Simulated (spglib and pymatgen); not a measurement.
# Dy2Zn17: a form to analyse

```
CELL_PARAMETERS angstrom
      4.42832     2.55669     4.31448
     -4.42832     2.55669     4.31448
      0.00000    -5.11338     4.31448
ATOMIC_POSITIONS crystal
  Dy 0.66416 0.66416 0.66416
  Dy 0.33584 0.33584 0.33584
  Zn 0.35096 0.35096 0.83880
  Zn 0.64904 0.64904 0.16120
  Zn 0.83880 0.35096 0.35096
  Zn 0.16120 0.64904 0.64904
  Zn 0.35096 0.83880 0.35096
  Zn 0.64904 0.16120 0.64904
  Zn 0.09982 0.09982 0.09982
  Zn 0.90018 0.90018 0.90018
  Zn 0.00000 0.00000 0.50000
  Zn 0.50000 0.00000 0.00000
  Zn 0.00000 0.50000 0.00000
  Zn 0.70402 0.29598 0.00000
  Zn 0.29598 0.70402 0.00000
  Zn 0.00000 0.70402 0.29598
  Zn 0.00000 0.29598 0.70402
  Zn 0.29598 0.00000 0.70402
  Zn 0.70402 0.00000 0.29598
```

Task: Compute the reciprocal basis b1, b2, b3 (a_i·b_j = 2π δ_ij).

Result: rows in 1/Å:
```
 0.7094   0.4096   0.4854
-0.7094   0.4096   0.4854
 0.0000  -0.8192   0.4854
```

Zone volume 0.8463 Å⁻³.

Task: How many irreducible k-points remain of a Γ-centred 7×7×7 mesh, with time reversal?

Result: 44 of 343.

Structure: Materials Project mp-30964, relaxed with DFT. Worked out with spglib and pymatgen to 0.01 Å.
